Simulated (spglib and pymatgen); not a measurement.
Ti5Ga3 structure problem

The cell below is in an arbitrary setting: basis, origin, orientation and order of atoms are not standard.

```
Ti5Ga3
1.0
   -3.78840     6.56170    -5.30151
  -11.36520     6.56170     5.30151
    7.57680     0.00000    -5.30151
Ga Ti
6 10
Direct
  0.71040   0.83512   0.46221
  0.81595   0.72957   0.75111
  0.21040   0.72957   0.35666
  0.92150   0.01847   0.43446
  0.31595   0.01847   0.04001
  0.42150   0.91292   0.32891
  0.07785   0.10022   0.35986
  0.57785   0.36212   0.62176
  0.55405   0.38592   0.16936
  0.23262   0.37402   0.72889
  0.81595   0.36212   0.38366
  0.39928   0.87402   0.56223
  0.89928   0.37402   0.06223
  0.31595   0.38592   0.40746
  0.73262   0.87402   0.22889
  0.05405   0.64782   0.43126
```

### Question
Determine the space group and list the independent atoms.

### Answer
Hexagonal, point group 6/mmm, Pearson symbol hP16; the primitive cell holds 16 atoms. Sites, in one of the equivalent choices of origin:

Space group P6₃/mcm (No. 193); a = b = 7.577 Å, c = 5.302 Å, α = β = 90.00°, γ = 120.00°

```csv
atom,site,symmetry,x,y,z
Ti,6g,m2m,0.2381,0.2381,0.7500
Ti,4d,3.2,0.3333,0.6667,0.0000
Ga,6g,m2m,0.3945,0.3945,0.2500
```

The structure is the DFT-relaxed one (GGA, GGA+U or r2SCAN) of Materials Project entry mp-30674. Analysis: spglib and pymatgen, 0.01 Å.
